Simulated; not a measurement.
One start relaxed at several levels (unnamed code in def2-TZVP; PBE unrestricted, r2SCAN unrestricted, B3LYP (VWN5) unrestricted, PBE0 unrestricted): Zn(Et)(OH), multiplicity 1.

```xyz
10

Zn     1.0099     0.7024     0.8490
C      0.3378    -0.6186    -0.4681
C     -1.0055    -0.2910    -1.0533
H      0.2615    -1.5799     0.1190
H      1.0897    -0.8274    -1.2324
H     -0.9016     0.6204    -1.6730
H     -1.8016    -0.1616    -0.3252
H     -1.3665    -1.0848    -1.7351
O      0.9174     1.3326     2.4996
H      1.4588     1.9080     3.0196
```
Charge 0, spin multiplicity 1.

Bonds are judged by distance (1.2 times the sum of covalent radii, 1.32 for bridging hydrogen, 1.5 where pieces are held stiffly; atoms across a flat four-ring of two O, N, S or halogen bridges, and doubly bridged s-block atoms, are not joined).

| level | first stationary point | lowering from it (kcal/mol) | final structure | point group | C–C bonds (Å) | C–Zn bonds (Å) | O–Zn bonds (Å) | lowest mode (cm⁻¹) | rough cost (core-s, shared machine) |
|---|---|---|---|---|---|---|---|---|---|
| PBE | minimum | 0.0 | same bonds, linear | C1 | 1.535 | 1.940 | 1.798 | 52 | 200 |
| r2SCAN | minimum | 0.0 | same bonds, linear | C1 | 1.532 | 1.924 | 1.778 | 46 | 600 |
| B3LYP (VWN5) | minimum | 0.0 | same bonds, linear | C1 | 1.535 | 1.951 | 1.794 | 52 | 600 |
| PBE0 | minimum | 0.0 | same bonds, linear | C1 | 1.527 | 1.935 | 1.782 | 50 | 500 |

No other multiplicity that converged ends lower. At the end point <S²> = 0.00.
